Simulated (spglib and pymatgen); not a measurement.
Simulated powder pattern, Co Kα, λ = 1.79026 Å (kinematic, ideal powder, no thermal factors, no anomalous dispersion; the 14 strongest lines at most, above 1 %, up to 2θ = 90°):

| 2θ (°) | I/Imax (%) |
|---|---|
| 30.82 | 9.8 |
| 34.98 | 9.2 |
| 35.55 | 8.2 |
| 36.13 | 100 |
| 39.26 | 59 |
| 46.98 | 8.3 |
| 50.73 | 15 |
| 51.17 | 7.4 |
| 56.74 | 8.8 |
| 57.54 | 8.6 |
| 71.28 | 11 |
| 73.99 | 11 |
| 74.58 | 20 |
| 80.09 | 11 |

### Question
Which structure gives this pattern?
A. In2Se3, P6₁ (No. 169), a = b = 7.2736 Å, c = 19.5425 Å, α = β = 90.00°, γ = 120.00°
B. In5Bi3, I4/mcm (No. 140), a = b = 8.4250 Å, c = 13.4734 Å, α = β = γ = 90.00°
C. InAs, P6₃mc (No. 186), a = b = 4.3114 Å, c = 7.0888 Å, α = β = 90.00°, γ = 120.00°
D. Tm5In4, P6₃/mcm (No. 193), a = b = 9.1243 Å, c = 6.5507 Å, α = β = 90.00°, γ = 120.00°

### Answer
B, In5Bi3, I4/mcm (No. 140), a = b = 8.4250 Å, c = 13.4734 Å, α = β = γ = 90.00°

Other candidates: Tm5In4, DFT-relaxed, Materials Project mp-1208206; InAs, DFT-relaxed, Materials Project mp-1007652; In2Se3, DFT-relaxed, Materials Project mp-612740.

Coordinates from mp-23180 of the Materials Project (computed, not measured). (spglib and pymatgen; tolerance 0.01 Å.)
